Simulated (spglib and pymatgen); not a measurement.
This cell was written in a non-standard basis with a shifted origin.

```cif
data_Dy4Fe4O12
_chemical_formula_sum 'Dy4 Fe4 O12'
_space_group_name_H-M_alt 'P 1'
_space_group_IT_number 1
_cell_length_a 10.83682
_cell_length_b 5.27662
_cell_length_c 7.70442
_cell_angle_alpha 46.774
_cell_angle_beta 87.479
_cell_angle_gamma 119.138
loop_
_space_group_symop_operation_xyz
  'x, y, z'
loop_
_atom_site_label
_atom_site_type_symbol
_atom_site_fract_x
_atom_site_fract_y
_atom_site_fract_z
_atom_site_occupancy
Dy1 Dy 0.33290 0.85147 0.45991 1
Dy2 Dy 0.83290 0.99359 0.31779 1
Dy3 Dy 0.33290 0.81325 0.95991 1
Dy4 Dy 0.83290 0.95537 0.81779 1
Fe1 Fe 0.08290 0.90342 0.63885 1
Fe2 Fe 0.58290 0.90342 0.63885 1
Fe3 Fe 0.58290 0.90342 0.13885 1
Fe4 Fe 0.08290 0.90342 0.13885 1
O1 O 0.83290 0.24562 0.93064 1
O2 O 0.64205 0.51874 0.77285 1
O3 O 0.02375 0.28214 0.39115 1
O4 O 0.52375 0.28810 0.50485 1
O5 O 0.02375 0.90180 0.89115 1
O6 O 0.14205 0.52470 0.88655 1
O7 O 0.64205 0.13840 0.27285 1
O8 O 0.14205 0.90504 0.38655 1
O9 O 0.33290 0.32920 0.84706 1
O10 O 0.83290 0.47764 0.43064 1
O11 O 0.33290 0.56122 0.34706 1
O12 O 0.52375 0.66844 0.00485 1
```

Find the space group, the conventional cell and the occupied Wyckoff positions.

Orthorhombic, point group mmm, Pearson symbol oP20; the primitive cell holds 20 atoms. Sites, in one of the equivalent choices of origin:

Space group Pnma (No. 62); a = 5.614 Å, b = 7.621 Å, c = 5.277 Å, α = β = γ = 90.00°

| atom | site | symmetry | x | y | z |
|---|---|---|---|---|---|
| Dy | 4c | .m. | 0.0711 | 0.2500 | 0.9809 |
| Fe | 4b | -1 | 0.0000 | 0.0000 | 0.5000 |
| O | 8d | 1 | 0.1932 | 0.5591 | 0.1902 |
| O | 4c | .m. | 0.4582 | 0.2500 | 0.1160 |

Structure: Materials Project mp-22283, relaxed with DFT. By spglib and pymatgen, symprec 0.01 Å.
